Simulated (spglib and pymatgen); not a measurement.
Eu₅Pt₄: orthorhombic, a = 7.7556 Å, b = 15.2854 Å, c = 7.9366 Å, α = 90.00°, β = 90.00°, γ = 90.00°.

Problem. Compute d for (2 -1 3) and (-1 -1 2) and their interplanar angle.

Solution. d(2 -1 3) = 2.163 Å, d(-1 -1 2) = 3.442 Å, angle between normals 60.4°; both lie in the zone [1 -7 -3].

Problem. Compute d for (211) and (3 2 -1) and their interplanar angle.

Solution. d(211) = 3.397 Å, d(3 2 -1) = 2.340 Å, angle between normals 42.7°; both lie in the zone [-3 5 1].

Problem. Give the spacings of the planes (-1 -2 3) and (321) and the angle between them.

Solution. d(-1 -2 3) = 2.379 Å, d(321) = 2.340 Å, angle between normals 96.2°; both lie in the zone [-4 5 2].

Structure: Materials Project mp-1196458, relaxed with DFT. Analysis: spglib and pymatgen, 0.01 Å.
